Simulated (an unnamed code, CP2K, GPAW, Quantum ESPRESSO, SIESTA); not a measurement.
# BC7 (P1, 8 atoms in the cell) computed with different codes at matched settings

Self-consistent single point, at a second geometry (lattice scaled by 0.98). First geometry:

```xyz
8
Lattice="2.5358 0.0000 0.0000 -1.2679 2.1961 0.0000 0.0000 0.0000 8.5223" Properties=species:S:1:pos:R:3 pbc="T T T"
B      0.0144    -0.0075     2.7455
C      0.0054     0.0032     4.3555
C      0.0098     1.4479    -0.0211
C      0.0143     1.4824     6.9842
C      1.2558     0.7432     6.4215
C      1.2278     0.6949     4.8803
C      1.2929     0.7207     0.5622
C      1.2514     0.7714     2.0461
```

Shared settings, as the unnamed code writes them: kpoints.mp_grid.grid = 10 10 3; scf.occupations.method = gaussian; scf.occupations.width = 0.0147 Ry. Potentials and cutoffs stand in the table.

```tsv
code	model	ΔF from the first geometry (meV/atom)	pressure (GPa)	largest force (eV/Å)	cutoff
SIESTA	GGA PBEsol, numerical atomic orbitals DZP, PseudoDojo PBEsol standard norm-conserving potentials (rewritten from UPF to PSML)	32.6	29.35	2.209	grid 400 Ry
GPAW	PBEsol, GPAW PAW datasets PBEsol (made by gpaw-setup)	15.8	–	2.029	950 eV
Quantum ESPRESSO	PBEsol, GBRV 1.5 ultrasoft (PBESOL) pseudopotentials	15.9	20.39	2.040	40 Ry
unnamed code	PBEsol, PAW files made with PBE	14.7	19.85	2.022	default
CP2K	PBEsol, GPW, DZVP-MOLOPT-SR-GTH basis, GTH-PBE potentials (GTH_POTENTIALS)	23.9	24.91	2.078	grid 400 Ry
```

Size of the force on each atom (eV/Å): Sizes of forces hide their directions.

```json
[
 {"code": "SIESTA", "B1": "0.685", "C2": "1.830", "C3": "1.927", "C4": "2.039", "C5": "1.092", "C6": "2.209", "C7": "1.429", "C8": "0.932"},
 {"code": "GPAW", "B1": "0.561", "C2": "1.628", "C3": "1.777", "C4": "1.895", "C5": "0.978", "C6": "2.029", "C7": "1.217", "C8": "0.884"},
 {"code": "Quantum ESPRESSO", "B1": "0.566", "C2": "1.640", "C3": "1.784", "C4": "1.905", "C5": "0.985", "C6": "2.040", "C7": "1.224", "C8": "0.887"},
 {"code": "unnamed code", "B1": "0.556", "C2": "1.620", "C3": "1.769", "C4": "1.888", "C5": "0.975", "C6": "2.022", "C7": "1.207", "C8": "0.888"},
 {"code": "CP2K", "B1": "0.577", "C2": "1.682", "C3": "1.818", "C4": "1.934", "C5": "1.003", "C6": "2.078", "C7": "1.262", "C8": "0.885"}
]
```

A dash marks a value that a program does not give, or that is left out as unsure.

The spread over the programs that give each value: ΔF from the first geometry within 17.9 meV/atom; pressure within 9.50 GPa; largest force within 0.187 eV/Å.

SIESTA and CP2K use small atom-centred bases, whose incompleteness enters pressures, forces and empty levels differently from a plane-wave cutoff. The unnamed code's pressure is given at a fixed set of plane waves, as the other plane-wave codes print theirs; with its correction for the finite basis it is 20.40 GPa (the shift of 0.55 GPa shows how far the cutoff is from converged). The pressure of GPAW is left out: its cutoff lies under the one at which its stress was checked. In the pressure, SIESTA (by 9.23) and CP2K (by 4.79) lie more than 1 GPa from the median of the plane-wave programs. In the force vectors, SIESTA (by 0.226) and CP2K (by 0.083) lie more than 0.08 eV/Å from the median of the plane-wave programs.

The starting cell comes from a database of computed structures (which also holds hypothetical and non-ambient phases and stackings), without a prior relaxation at this level. Its atoms were displaced at random from the sites of space group no. 156. For this run, on top of that: lattice scaled by 0.98.

Keys are those of the unnamed code.
